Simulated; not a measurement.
System: ZrSe2 (1T monolayer).

The cell holds 3 atoms: 1 Zr and 2 Se. Its edges and angles: a = 3.711 Å, b = 3.711 Å, c = 29.500 Å, α = 90.0°, β = 90.0°, γ = 120.0°. Vacuum lies along c.

```xyz
3
Lattice="3.7112 0.0000 0.0000 -1.8556 3.2140 0.0000 0.0000 0.0000 29.5000" Properties=species:S:1:pos:R:3
Zr    0.0000    0.0000   14.7500
Se    0.0000    2.1427   16.3346
Se    1.8556    1.0713   13.1654
```

The structure was relaxed with PBEsol-D3(BJ). The runs that relaxed it are not among those shown.

Gaps computed with an electronic-structure code without a self-energy: PBEsol 0.24 eV, PBEsol+SOC 0.08 eV and HSE06 0.93 eV.

Q: What gap should G0W0 on PBEsol give (6×6×1 mesh, 518 empty bands, screening to 75 eV, PAW set soft_1 files)?

About 1.00 eV: on its mesh the run moves the gap from 0.24 eV by +0.77 eV. Among the scalar-relativistic levels given, HSE06 is nearest (−0.07 eV). Spin-orbit coupling is not in that value; its −0.15 eV at the PBEsol level would bring it to about 0.85 eV. Bands and cutoff are finite, so the gap is not at the basis limit. The miss can reach some tenths of an eV and take either sign; the mesh is an error of its own. The mesh in the plane is coarse for a sheet; gap and any exciton binding can still move on denser ones. The many-body steps are scalar-relativistic: spin-orbit coupling is not in them.

Measured cost of this study's runs, whether or not they are used above (ZrSe2, 3 atoms, k-mesh 6×6×1, cutoff 420 eV), all on 8 threads of Arm Neoverse V1, shared host:

| run | level | empty bands | screening cutoff | frequencies | wall time |
| --- | --- | --- | --- | --- | --- |
| SCF and bands | PBEsol | – | – | – | 2.1 s |
| G0W0 | PBEsol | 518 | 75 eV | contour deformation | 2.5 min |
| SCF and bands | HSE06 | – | – | – | 40 s |
| SCF and bands | PBEsol, spin-orbit | – | – | – | 7.5 s |

[Paths, hosts, dates, memory and timing lines, banners, echoed tables and standing remarks are left out of the program output.]

[Logs are printed without paths, hosts, clocks, repeated set-up lines and the standing remarks that a program may print on its own settings, such as how far it seeks lower states.]

[Runs of the session that timed out or met a known fault of the program may be left out.]

[Cells called generated may have been cut or substituted from an entry of the Crystallography Open Database or the Materials Project.]

[Hosts, paths, dates, database ids (printed as entryN), source tags and the programs' standing remarks are cut or masked in the printed files.]
